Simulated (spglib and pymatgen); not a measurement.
This cell was written in a non-standard basis with a shifted origin.

```cif
data_Cs2I6LiPr
_chemical_formula_sum 'Cs2 I6 Li1 Pr1'
_space_group_name_H-M_alt 'P 1'
_space_group_IT_number 1
_cell_length_a 21.28256
_cell_length_b 8.68856
_cell_length_c 15.04904
_cell_angle_alpha 30.000
_cell_angle_beta 19.471
_cell_angle_gamma 35.264
loop_
_space_group_symop_operation_xyz
  'x, y, z'
loop_
_atom_site_label
_atom_site_type_symbol
_atom_site_fract_x
_atom_site_fract_y
_atom_site_fract_z
_atom_site_occupancy
Cs1 Cs 0.48537 0.33370 0.72253 1
Cs2 Cs 0.98537 0.33370 0.72253 1
I1 I 0.99041 0.84378 0.21245 1
I2 I 0.48033 0.33370 0.23261 1
I3 I 0.99041 0.33370 0.21245 1
I4 I 0.48033 0.82362 0.23261 1
I5 I 0.48033 0.84378 0.72253 1
I6 I 0.99041 0.82362 0.72253 1
Li1 Li 0.23537 0.33370 0.72253 1
Pr1 Pr 0.73537 0.33370 0.72253 1
```

### Question
Determine the space group and list the independent atoms.

### Answer
Cubic, point group m-3m, Pearson symbol cF40; the primitive cell holds 10 atoms. Sites, in one of the equivalent choices of origin:

Space group Fm-3m (No. 225); a = b = c = 12.287 Å, α = β = γ = 90.00°

```
atom  site  symmetry       x       y       z
----  ----  --------  ------  ------  ------
Cs      8c      -43m  0.2500  0.2500  0.2500
Li      4b      m-3m  0.5000  0.5000  0.5000
Pr      4a      m-3m  0.0000  0.0000  0.0000
I      24e      4m.m  0.0000  0.0000  0.2550
```

Coordinates from mp-1113008 of the Materials Project (computed, not measured). (spglib and pymatgen; tolerance 0.01 Å.)
